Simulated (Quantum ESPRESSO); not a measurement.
Field gradients of BaCa$_{2}$I$_{6}$ from the PAW reconstruction of the field gradient on a scalar-relativistic PBE ground state (a modified build of Quantum ESPRESSO, JTH datasets). The input of pw.x:

```
&CONTROL
  calculation = 'scf'
  prefix = 'x'
  pseudo_dir = './pseudo'
  outdir = './out'
  tprnfor = .true.
/
&SYSTEM
  ibrav = 0
  nat = 9
  ntyp = 3
  ecutwfc = 40
  ecutrho = 160
  occupations = 'fixed'
  nbnd = 40
/
&ELECTRONS
  conv_thr = 1e-11
/
ATOMIC_SPECIES
Ba 137.327 Ba.GGA_PBE-JTH.UPF
Ca 40.078 Ca.GGA_PBE-JTH.UPF
I 126.904 I.GGA_PBE-JTH.UPF
CELL_PARAMETERS angstrom
    8.037840159541     0.000000000000     0.000000000000
   -4.018920079771     6.960973769722     0.000000000000
    0.000000000000     0.000000000000     7.640810000000
ATOMIC_POSITIONS crystal
Ba     0.000000000000     0.000000000000     0.000000000000
Ca     0.333333333333     0.666666666667     0.500000000000
Ca     0.666666666667     0.333333333333     0.500000000000
I     -0.000000000000     0.646570000000     0.732550000000
I     -0.000000000000     0.353430000000     0.267450000000
I      0.353430000000     0.353430000000     0.732550000000
I      0.646570000000     0.646570000000     0.267450000000
I      0.646570000000     0.000000000000     0.732550000000
I      0.353430000000     0.000000000000     0.267450000000
K_POINTS automatic
4 4 3 0 0 0
```
The geometry is a computed Materials Project entry, not a measured one. It is BaCa2I6 in P-31m; whether this form has been observed was not checked. Stability against distortions was not tested.

Vzz is the sum of three terms, each taken along its main axis: the smooth valence density, the ions (nucleus and frozen core) with the augmentation charges of all other spheres, and the all-electron minus smooth density in the atom's own sphere. The split hangs on the datasets.  Cores are frozen. Ba, I had no test against all-electron runs. Spin–orbit coupling is left out, a limit on Ba, I.

| site | smooth valence density | ions and other spheres | own sphere | Vzz (a.u.) |
|---|---|---|---|---|
| Ba (atom 1) | -0.015 | 0.014 | (withheld) | (withheld) |
| I (atoms 4, 5, 6, 7, 8, 9) | 0.091 | -0.108 | (withheld) | (withheld) |

Problem. Complete the blanks.

Solution. 
- Ba (atom 1), own sphere: -0.163
- Ba (atom 1), Vzz (a.u.): -0.165
- I (atoms 4, 5, 6, 7, 8, 9), own sphere: -1.697
- I (atoms 4, 5, 6, 7, 8, 9), Vzz (a.u.): -1.714
